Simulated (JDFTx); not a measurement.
- surface = TiOs(100), Os outermost, slab composition Ti2Os3
- bulk = TiOs, Pm-3m, lattice of mp-291 (not re-optimised)
- slab = 5 atoms in 5 planes, 1x1, 5.8 Å between the outermost planes
- in-plane cell = 3.085 × 3.085 Å, 9.51 Å²
- cell height = 22.2 Å
- sampling = 8×8×1 k mesh, Fermi smearing 0.01 Ha, no spin polarisation

Whether this polymorph is the ambient one wasn't checked. Neither spin polarisation nor a larger cell was tried.

Profiles through the double layer of this slab, charged, in CANDLE, water, 0.5 M NaCl; PBE, GBRV ultrasoft potentials, plane waves to 20/100 Ha, JDFTx (a modified build). z is the height above the outermost atoms, φ the plane-averaged electrostatic potential energy of an electron (zero in the bulk liquid), ρ_b the bound charge of solvent and ions, s the cavity shape function (0 in the solid, 1 in the liquid).

```csv
z (Å),n (e/Å³),s,φ (eV),ρ_b (10⁻³ e/Å³)
0.82,0.2801,0.00,-3.502,0.00
1.28,0.0659,0.00,-1.580,-0.10
1.74,0.0184,0.00,-0.426,-2.31
2.20,0.0052,0.03,-0.062,-2.40
2.67,0.0015,0.21,-0.023,0.76
3.13,0.0004,0.50,-0.017,0.40
3.59,0.0001,0.79,-0.014,0.13
4.05,0.0000,0.97,-0.013,0.04
4.52,0.0000,1.00,-0.011,0.01
4.98,0.0000,1.00,-0.010,0.00
5.44,0.0000,1.00,-0.009,0.00
5.90,0.0000,1.00,-0.008,0.00
6.37,0.0000,1.00,-0.007,0.00
6.83,0.0000,1.00,-0.007,0.00
7.29,0.0000,1.00,-0.006,0.00
7.75,0.0000,1.00,-0.005,0.00
```

Question: Is the electrode positively or negatively charged, and roughly by how much?

Answer: Positively: σ = 2.6 μC/cm² per face. The liquid's bound charge is of the opposite sign overall, and far from the surface φ decays with the screening length (4.3 Å).
